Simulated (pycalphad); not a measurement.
## Effect of Cu content in Zn-Cu

CALPHAD calculation (pycalphad, COST 507 light-alloy database (1999)), 1 atm. No gas phase is included, though pure Zn would boil below 920 °C. These are 1990s assessments: newer ones move some temperatures and phases. Phase fractions are per mole of atoms.

| alloy | liquidus (°C) | first solid | solidus (°C) | phases at 402 °C |
|---|---|---|---|---|
| Zn-10.92Cu (at.%) | 591 | hcp | 421 | hcp 0.84, hcp (Zn) 0.16 |
| Zn-21.85Cu (at.%) | 725 | CUZN_GAMMA | 600 | hcp 0.97, CUZN_GAMMA 0.03 |
| Zn-43.7Cu (at.%) | (withheld) | (withheld) | (withheld) | (withheld) |
| Zn-65.55Cu (at.%) | 920 | fcc | 902 | fcc 1.00 |

Problem. Some entries are withheld; supply them.

Solution. 
- Zn-43.7Cu (at.%), liquidus (°C): 846
- Zn-43.7Cu (at.%), first solid: bcc
- Zn-43.7Cu (at.%), solidus (°C): 835
- Zn-43.7Cu (at.%), phases at 402 °C: CUZN_GAMMA 1.00

Database names, with the compositions (at.%) that they take in these runs: CUZN_GAMMA: Zn 56-69 Cu 31-44. In Cu-Zn the hcp model also describes the ε phase near CuZn₄.
